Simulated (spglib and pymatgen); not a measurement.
# LiTbSe$_{2}$: a form to analyse

```yaml
crystal:
  lattice:
    - [-2.84322, 2.84322, 5.79145]
    - [2.84322, -2.84322, 5.79145]
    - [2.84322, 2.84322, -5.79145]
  atoms:
    - { symbol: Li, position: [0.50000, 0.50000, 0.00000] }
    - { symbol: Li, position: [0.25000, 0.75000, 0.50000] }
    - { symbol: Tb, position: [0.00000, 0.00000, 0.00000] }
    - { symbol: Tb, position: [0.75000, 0.25000, 0.50000] }
    - { symbol: Se, position: [0.75345, 0.75345, 0.00000] }
    - { symbol: Se, position: [0.50345, 0.00345, 0.50000] }
    - { symbol: Se, position: [0.99655, 0.49655, 0.50000] }
    - { symbol: Se, position: [0.24655, 0.24655, 0.00000] }
```

**Question.** Give the reciprocal lattice vectors (with 2π) and the volume of the Brillouin zone.

**Answer.** rows in 1/Å:
```
0.0000  1.1049  0.5425
1.1049  0.0000  0.5425
1.1049  1.1049  0.0000
```

Zone volume 1.325 Å⁻³.

**Question.** Reduce the Γ-centred 8×8×8 Monkhorst–Pack mesh by symmetry and time reversal: how many points are left?

**Answer.** 59 of 512.

The structure is the DFT-relaxed one (GGA, GGA+U or r2SCAN) of Materials Project entry mp-38695. Analysis: spglib and pymatgen, 0.01 Å.
